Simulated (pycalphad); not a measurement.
**Solubility of Cr in FCC_A1 Al**

All values are pycalphad results on the COST 507 light-alloy database (1999) (1 atm), not direct measurements. These are 1990s assessments: newer ones move some temperatures and phases. Diffusion is slow at the low end, where real alloys seldom reach equilibrium.

Each column gives the Cr content (wt.%) of the matrix in two-phase equilibrium with that one phase alone, all others suspended, so the columns of phases that are not stable there are metastable solubilities; "dissolved" means that the alloy named is a single phase.

```json
[
 {"T (°C)": "227", "against AL13CR2": "0.0029", "against AL11CR2": "0.0032", "against AL4CR": "0.0049", "stable phases of Al-14.02Cr (wt.%)": "AL13CR2 + FCC_A1"},
 {"T (°C)": "277", "against AL13CR2": "0.0085", "against AL11CR2": "0.0093", "against AL4CR": "0.015", "stable phases of Al-14.02Cr (wt.%)": "AL13CR2 + FCC_A1"},
 {"T (°C)": "327", "against AL13CR2": "0.021", "against AL11CR2": "0.023", "against AL4CR": "0.037", "stable phases of Al-14.02Cr (wt.%)": "AL13CR2 + FCC_A1"},
 {"T (°C)": "377", "against AL13CR2": "0.043", "against AL11CR2": "0.049", "against AL4CR": "0.080", "stable phases of Al-14.02Cr (wt.%)": "AL13CR2 + FCC_A1"},
 {"T (°C)": "427", "against AL13CR2": "0.082", "against AL11CR2": "0.093", "against AL4CR": "0.16", "stable phases of Al-14.02Cr (wt.%)": "AL13CR2 + FCC_A1"},
 {"T (°C)": "467", "against AL13CR2": "0.13", "against AL11CR2": "0.15", "against AL4CR": "0.25", "stable phases of Al-14.02Cr (wt.%)": "AL13CR2 + FCC_A1"},
 {"T (°C)": "517", "against AL13CR2": "0.21", "against AL11CR2": "0.24", "against AL4CR": "0.41", "stable phases of Al-14.02Cr (wt.%)": "AL13CR2 + FCC_A1"},
 {"T (°C)": "567", "against AL13CR2": "0.33", "against AL11CR2": "0.38", "against AL4CR": "0.65", "stable phases of Al-14.02Cr (wt.%)": "AL13CR2 + FCC_A1"},
 {"T (°C)": "617", "against AL13CR2": "0.48", "against AL11CR2": "0.56", "against AL4CR": "0.96", "stable phases of Al-14.02Cr (wt.%)": "AL13CR2 + FCC_A1"}
]
```

### Question
Fit ln x(Cr) against 1/T for the solubility against AL13CR2 (mole fractions, points under 5 at.%).

### Answer
The slope gives Q ≈ 48 kJ per mole of dissolved Cr, with a prefactor of about 1.8; the line misses the points by up to 0.24 %.

Database names, with the compositions (at.%) that they take in these runs: AL13CR2: Al 87 Cr 13; AL11CR2: Al 85 Cr 15; AL4CR: Al 80 Cr 20. FCC_A1 is fcc.
